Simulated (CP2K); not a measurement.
Band structure of BiSb (P1, 2 atoms in the cell).

```
BiSb
1.0
    4.73396     0.00000     0.00000
    2.63998     3.92948     0.00000
    2.63998     1.40681     3.66902
Sb Bi
1 1
Cartesian
  7.70990   4.23350   2.84374
  2.30389   1.10273   0.82523
```

Method: LDA (Pade form), GPW, DZVP-MOLOPT-SR-GTH basis, GTH-PADE potentials (GTH_POTENTIALS) run with CP2K 2026.2.

Settings: CUTOFF = 400 Ry; REL_CUTOFF = 50 Ry; SMEAR/METHOD = GAUSSIAN; SIGMA = 0.272 eV; KPOINTS/SCHEME = MONKHORST-PACK 6 6 6; GAMMA_CENTERED = T; XC_FUNCTIONAL = PADE; Sb/BASIS_SET = DZVP-MOLOPT-SR-GTH; Sb/POTENTIAL = GTH-PADE-q5; Bi/BASIS_SET = DZVP-MOLOPT-SR-GTH; Bi/POTENTIAL = GTH-PADE-q5; METHOD = GPW; EPS_DEFAULT = 1e-10; EXTRAPOLATION = USE_GUESS.

The starting cell comes from a database of computed structures (which also holds hypothetical and non-ambient phases and stackings), without a prior relaxation at this level. Its atoms were displaced at random from the sites of space group no. 160. Spin-orbit coupling is off. Values carry the incompleteness of an atom-centred basis. The run gives no clean gap (levels at the Fermi energy touch, overlap or are partly filled at this smearing), which alone does not show that the compound is a metal.

Levels in eV from the Fermi level, bands 2 to 7:
```
point      2      3      4      5     6     7
-----  -----  -----  -----  -----  ----  ----
Γ      -6.16  -2.05  -1.45  -1.15  1.40  2.00
L      -9.72  -2.13  -1.96  -0.67  0.01  1.36
Z      -8.55  -1.94  -1.22  -0.72  0.19  1.40
F      -8.64  -4.65  -3.25  -2.96  1.36  5.24
P1     -8.88  -4.63  -2.86  -2.32  1.92  3.72
P      -9.22  -4.60  -2.79  -2.27  2.40  3.49
```

No band crosses the Fermi level by more than 0.03 eV along this path.

Higher empty bands are left out: an atom-centred basis made for the valence describes them poorly.
